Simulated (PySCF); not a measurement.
Molecule: C$_{3}$H$_{8}$ClGe, net charge 0, doublet state. It need not be the lowest isomer of its formula. 
Geometry from a B3LYP-D3(BJ)/def2-TZVP (unnamed code) optimisation:
```xyz
13

C     -0.8007     1.6055    -0.9996
Ge    -0.0711    -0.0305    -0.2967
C      1.6372    -0.4914    -1.1258
C     -1.3790    -1.4823    -0.3010
Cl     0.3854     0.3510     1.8313
H     -1.8574     1.8358    -0.9349
H     -0.1685     2.3906    -1.3967
H      2.0655    -1.3617    -0.6304
H      1.4911    -0.7173    -2.1828
H      2.3308     0.3432    -1.0328
H     -1.6413    -1.7463    -1.3263
H     -2.2789    -1.1712     0.2277
H     -0.9625    -2.3564     0.1976
```
Charge 0, spin multiplicity 2.

Dispersion corrections to the total energy (kcal/mol) from the dftd3 and dftd4 libraries through PySCF: D3(BJ) without and D4 with the three-body term, each with the damping fitted for the functional named.

```json
[
 {"functional": "TPSS", "D3(BJ)": "-9.08", "D4": "-9.33"},
 {"functional": "r2SCAN", "D3(BJ)": "…", "D4": "-1.78"},
 {"functional": "revPBE", "D3(BJ)": "-16.61", "D4": "-18.98"},
 {"functional": "PBE", "D3(BJ)": "-7.02", "D4": "…"},
 {"functional": "CAM-B3LYP", "D3(BJ)": "-6.15", "D4": "-6.14"},
 {"functional": "TPSSh", "D3(BJ)": "-8.49", "D4": "-8.51"},
 {"functional": "B2GP-PLYP", "D3(BJ)": "-5.85", "D4": "…"}
]
```

Task: Complete the blanks.

Result: 
- r2SCAN, D3(BJ): -2.12
- PBE, D4: -6.95
- B2GP-PLYP, D4: -3.04
